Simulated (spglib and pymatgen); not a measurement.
## NdAsO₄ in I4₁/amd

Space group I4₁/amd, origin choice 1 (No. 141); a = b = 7.2903 Å, c = 6.4693 Å, α = β = γ = 90.00°

```tsv
atom	site	symmetry	x	y	z
Nd	4a	-4m2	0.0000	0.0000	0.0000
As	4b	-4m2	0.0000	0.0000	0.5000
O	16h	.m.	0.3215	0.0000	0.0817
```

Q: Describe the stacking of atomic layers parallel to (110) and the surface mesh of an ideal cut.

A: Surface mesh 6.086 Å × 6.086 Å, angle 115.8°, area 33.35 Å². The stacking repeats (up to a lateral shift) every 5.155 Å. Layers (atoms within 0.1 Å grouped), per mesh:

```tsv
layer	height (Å)	atoms	formal charge	gap to next (Å)
1	0.00	O2	-4	0.74
2	0.74	O2	-4	0.92
3	1.66	As Nd	+8	0.92
4	2.58	O2	-4	0.74
5	3.31	O2	-4	0.92
6	4.23	As Nd	+8	0.92
```

With formal charges Nd +3, As +5, O -2: the layers are charged, but a repeat unit that starts at layer 2 has no dipole, Tasker type II (non-polar for that cut).

Coordinates from mp-755357 of the Materials Project (computed, not measured). (spglib and pymatgen; tolerance 0.01 Å.)
